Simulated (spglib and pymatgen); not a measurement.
Space group R-3, hexagonal axes (No. 148); a = 5.5837 Å, b = 5.5837 Å, c = 13.3859 Å, α = 90.00°, β = 90.00°, γ = 120.00°

| atom | site | symmetry | x | y | z |
|---|---|---|---|---|---|
| La | 6c | 3. | 0.0000 | 0.0000 | 0.2491 |
| Mg | 3b | -3. | 0.0000 | 0.0000 | 0.5000 |
| Mn | 3a | -3. | 0.0000 | 0.0000 | 0.0000 |
| O | 18f | 1 | 0.0926 | 0.3195 | 0.0817 |

Treat the ions as point charges La +3, Mg +2, Mn +4, O -2: what are the Madelung potentials and the lattice sum per formula unit?

Ewald energy -338.95 eV per La2MgMnO6 (-32704 kJ/mol). Potentials: La (6c) -28.10 V, Mg (3b) -28.43 V, Mn (3a) -45.62 V, O (18f) 22.50 V (zero of potential: the cell average). This is the point-charge term alone, without repulsion, polarisation or covalency.

Structure: Materials Project mp-19406, relaxed with DFT. Worked out with spglib and pymatgen to 0.01 Å.
